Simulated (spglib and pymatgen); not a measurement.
Space group I4/mmm (No. 139); a = b = 3.9229 Å, c = 11.9952 Å, α = β = γ = 90.00°

```csv
atom,site,symmetry,x,y,z
Sr,2a,4/mmm,0.0000,0.0000,0.0000
P,4e,4mm,0.0000,0.0000,0.3576
Rh,4d,-4m2,0.0000,0.5000,0.2500
```

Problem. Decompose the zone-centre vibrations into irreducible representations and say which are IR or Raman active.

Solution. Point group 4/mmm, 5 atoms in the primitive cell, 15 modes. Γ = A1g + B1g + 2Eg + 3A2u + 3Eu. Acoustic: A2u + Eu. IR active: 2A2u + 2Eu. Raman active: A1g + B1g + 2Eg. Silent: none. (Labels as in phonopy's character tables, standard setting.)

The structure is the DFT-relaxed one (GGA, GGA+U or r2SCAN) of Materials Project entry mp-8581. Worked out with spglib and pymatgen to 0.01 Å.
